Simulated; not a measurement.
Spin states of [Ga(Me)2(NH3)]+, started from a rough xTB geometry. Each multiplicity (1, 3) was relaxed separately from this start (or a copy with other small noise):

```xyz
13

Ga    -0.0240     0.4891     0.1246
C      1.5210     1.1603    -1.0727
H      2.4254     0.5125    -0.8486
H      1.7887     2.1754    -0.7827
H      1.2922     1.0781    -2.0679
C     -1.4803     0.6221     1.4689
H     -2.1702    -0.2732     1.3836
H     -2.0716     1.5209     1.2874
H     -1.1011     0.6593     2.4849
N     -0.0288    -1.7070    -0.4100
H     -0.6655    -1.8395    -1.2013
H     -0.3543    -2.3245     0.3502
H      0.8684    -2.0737    -0.7164
```

Charge 1. Energies are electronic, without zero-point terms. Only these multiplicities were tried. The multiplicity alone is fixed; the spatial state is the one that the search reached.

Problem. What spin state does PBE0/def2-TZVP (unrestricted) prefer here?

Solution. Singlet < triplet. The singlet lies lowest; the triplet follows 68.7 kcal/mol above it.

| state | ΔE (kcal/mol) | <S²> | point group | bonding | Hessian |
|---|---|---|---|---|---|
| singlet | 0.0 | 0.00 | C1 | same bonds, planar with angles of 105°, 105° and 149° | minimum |
| triplet | 68.7 | 2.01 | Cs | same bonds, pyramidal, angles summing to 295° | minimum |

- singlet: distances Ga1–C2 1.930 Å, Ga1–C6 1.931 Å, Ga1–N10 2.113 Å; angles at Ga1 105, 105, 149°.
- triplet: distances Ga1–C2 2.146 Å, Ga1–C6 2.148 Å, Ga1–N10 2.161 Å; angles at Ga1 89, 103, 103°.
